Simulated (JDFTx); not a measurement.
An input for JDFTx (a modified build) (ScIr(100), nonlinear PCM (GLSSA13), water, 1 M KCl; bohr, hartree) and the course of its log:

```
lattice \
  6.0818756622 0.0000000000 0.0000000000 \
  0.0000000000 6.0818756622 0.0000000000 \
  0.0000000000 0.0000000000 42.3298651916
coords-type Lattice
ion Ir 0.0000000000 0.0000000000 -0.1325417038 0
ion Ir 0.0000000000 0.0000000000 -0.0000000002 0
ion Ir 0.0000000000 0.0000000000 0.1325417034 0
ion Sc 0.5000000000 0.5000000000 -0.0718390627 0
ion Sc 0.5000000000 0.5000000000 0.0718390623 0
ion-species pseudo/ir_pbe_v1.2.upf
ion-species pseudo/sc_pbe_v1.upf
elec-cutoff 20 100
elec-ex-corr gga-PBE
coulomb-interaction Slab 001
coulomb-truncation-embed 0 0 0
kpoint-folding 6 6 1
elec-smearing Fermi 0.01
elec-n-bands 46
electronic-scf nIterations 100 energyDiffThreshold 1e-08
fluid NonlinearPCM
pcm-variant GLSSA13
fluid-solvent H2O
fluid-cation K+ 1
fluid-anion Cl- 1
wavefunction read vac.wfns
elec-initial-eigenvals vac.eigenvals
dump-name f2.$VAR
dump End State Ecomponents EigStats BandEigs Forces ElecDensity IonicPositions Fillings Kpoints Dtot FluidDebug BoundCharge FluidDensity
```

```
[one cycle in 5 is shown, and the last three; fluid-solver lines are left out]
	FillingsUpdate:  mu: -0.162373140  nElectrons: 67.000000
SCF: Cycle:  0   F: -323.128828574035992   dF: +2.800e-04   |Residual|: 5.472e-03   |deigs|: 3.105e-04
	FillingsUpdate:  mu: -0.160299368  nElectrons: 67.000000
SCF: Cycle:  5   F: -323.129188252622271   dF: -9.476e-07   |Residual|: 2.285e-04   |deigs|: 4.094e-04
	FillingsUpdate:  mu: -0.159880590  nElectrons: 67.000000
SCF: Cycle: 10   F: -323.129189261631780   dF: -1.267e-07   |Residual|: 7.807e-05   |deigs|: 5.942e-05
	FillingsUpdate:  mu: -0.159867414  nElectrons: 67.000000
SCF: Cycle: 15   F: -323.129189307283070   dF: -1.697e-09   |Residual|: 1.906e-05   |deigs|: 4.354e-05
	FillingsUpdate:  mu: -0.159869814  nElectrons: 67.000000
SCF: Cycle: 20   F: -323.129189315104725   dF: -1.558e-09   |Residual|: 2.134e-05   |deigs|: 4.346e-06
	FillingsUpdate:  mu: -0.159876194  nElectrons: 67.000000
SCF: Cycle: 25   F: -323.129189312492940   dF: -2.795e-08   |Residual|: 2.024e-05   |deigs|: 1.591e-05
	FillingsUpdate:  mu: -0.159889557  nElectrons: 67.000000
SCF: Cycle: 30   F: -323.129189293556010   dF: +2.133e-08   |Residual|: 3.421e-05   |deigs|: 2.453e-05
	FillingsUpdate:  mu: -0.159869049  nElectrons: 67.000000
SCF: Cycle: 35   F: -323.129189314206315   dF: -1.256e-09   |Residual|: 8.810e-06   |deigs|: 4.975e-06
	FillingsUpdate:  mu: -0.159878441  nElectrons: 67.000000
SCF: Cycle: 40   F: -323.129189312447977   dF: -2.103e-08   |Residual|: 1.521e-05   |deigs|: 1.506e-05
	FillingsUpdate:  mu: -0.159890871  nElectrons: 67.000000
SCF: Cycle: 45   F: -323.129189285661027   dF: +2.974e-08   |Residual|: 3.749e-05   |deigs|: 2.782e-05
	FillingsUpdate:  mu: -0.159867575  nElectrons: 67.000000
SCF: Cycle: 50   F: -323.129189315834765   dF: -3.411e-09   |Residual|: 4.043e-06   |deigs|: 1.250e-05
	FillingsUpdate:  mu: -0.159879991  nElectrons: 67.000000
SCF: Cycle: 55   F: -323.129189312553422   dF: -1.367e-08   |Residual|: 1.312e-05   |deigs|: 2.265e-05
	FillingsUpdate:  mu: -0.159894685  nElectrons: 67.000000
SCF: Cycle: 60   F: -323.129189292544766   dF: +2.331e-08   |Residual|: 2.812e-05   |deigs|: 7.070e-05
	FillingsUpdate:  mu: -0.159866791  nElectrons: 67.000000
SCF: Cycle: 65   F: -323.129189316698671   dF: -4.712e-09   |Residual|: 3.500e-06   |deigs|: 1.373e-04
	FillingsUpdate:  mu: -0.159875302  nElectrons: 67.000000
SCF: Cycle: 70   F: -323.129189316191116   dF: +2.976e-10   |Residual|: 6.135e-06   |deigs|: 1.177e-04
	FillingsUpdate:  mu: -0.159872310  nElectrons: 67.000000
SCF: Cycle: 75   F: -323.129189316499549   dF: +1.432e-11   |Residual|: 1.958e-06   |deigs|: 1.429e-06
	FillingsUpdate:  mu: -0.159876733  nElectrons: 67.000000
SCF: Cycle: 80   F: -323.129189311182870   dF: +5.272e-09   |Residual|: 2.276e-05   |deigs|: 2.083e-06
	FillingsUpdate:  mu: -0.159897195  nElectrons: 67.000000
SCF: Cycle: 85   F: -323.129189253745949   dF: +6.190e-08   |Residual|: 4.971e-05   |deigs|: 3.516e-05
	FillingsUpdate:  mu: -0.159875066  nElectrons: 67.000000
SCF: Cycle: 90   F: -323.129189316485281   dF: -5.514e-12   |Residual|: 3.696e-06   |deigs|: 3.189e-06
	FillingsUpdate:  mu: -0.159866833  nElectrons: 67.000000
SCF: Cycle: 95   F: -323.129189316667635   dF: -4.405e-09   |Residual|: 3.491e-06   |deigs|: 1.565e-05
	FillingsUpdate:  mu: -0.159871847  nElectrons: 67.000000
SCF: Cycle: 97   F: -323.129189316277234   dF: +2.542e-10   |Residual|: 4.049e-06   |deigs|: 1.687e-06
	FillingsUpdate:  mu: -0.159884311  nElectrons: 67.000000
SCF: Cycle: 98   F: -323.129189268392736   dF: +4.788e-08   |Residual|: 5.959e-05   |deigs|: 1.440e-05
	FillingsUpdate:  mu: -0.159881237  nElectrons: 67.000000
SCF: Cycle: 99   F: -323.129189313303584   dF: -4.491e-08   |Residual|: 1.111e-05   |deigs|: 5.228e-06
SCF: None of the convergence criteria satisfied after 100 iterations.
IonicMinimize: Iter:   0  F: -323.129189313303584  |grad|_K:  0.000e+00
IonicMinimize: Converged (|grad|_K<1.000000e-04).
```

This run gave no converged result. The loop ran out of cycles short of its threshold. It has stalled and not diverged: the last ten energies span 5e-08 Ha, so the total is near its end, but levels, forces and charges aren't shown converged.
